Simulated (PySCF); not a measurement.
Gas-phase reaction: 2 GaI + 3 N2H2 = 2 GaH3 + I2 + 6 N

Computed with PySCF and rigid-rotor harmonic-oscillator thermochemistry at 1 bar. † marks an energy on the PBE0/def2-TZVP geometry and frequencies. Open shells (unrestricted): N (multiplicity 4); the rest are closed-shell singlets. B3LYP is the form with VWN-RPA correlation. I: scalar-relativistic def2 core potential, no spin-orbit coupling. Ga: all electrons, no relativistic terms. GaH3: computed as isolated molecules; such fragments, hydroxides, amides, oligomers or adducts are transient or little studied in the gas. The harmonic model lacks anharmonicity and excited electronic states, which grow with temperature; levels with a mode under 35 cm⁻¹ are left out.

```json
[
 {"level": "B3LYP/def2-TZVP†", "ΔE electronic, kJ": "2664", "ΔH°(298 K), kJ": "2554", "ΔS°(298 K), J/K": "443", "ΔG°(1800 K), kJ": "1650"},
 {"level": "PBE0/def2-QZVP†", "ΔE electronic, kJ": "2639", "ΔH°(298 K), kJ": "2529", "ΔS°(298 K), J/K": "443", "ΔG°(1800 K), kJ": "1625"},
 {"level": "PBE0/def2-SVP†", "ΔE electronic, kJ": "2643", "ΔH°(298 K), kJ": "2533", "ΔS°(298 K), J/K": "443", "ΔG°(1800 K), kJ": "1629"},
 {"level": "r2SCAN/def2-TZVP†", "ΔE electronic, kJ": "2522", "ΔH°(298 K), kJ": "2412", "ΔS°(298 K), J/K": "443", "ΔG°(1800 K), kJ": "1508"},
 {"level": "ωB97M-V/def2-TZVP†", "ΔE electronic, kJ": "2637", "ΔH°(298 K), kJ": "2526", "ΔS°(298 K), J/K": "443", "ΔG°(1800 K), kJ": "1623"},
 {"level": "ωB97X-V/def2-TZVP†", "ΔE electronic, kJ": "2618", "ΔH°(298 K), kJ": "2508", "ΔS°(298 K), J/K": "443", "ΔG°(1800 K), kJ": "1604"}
]
```
ΔH° is lowest at r2SCAN/def2-TZVP† and highest at B3LYP/def2-TZVP†. No reference value is set beside these.
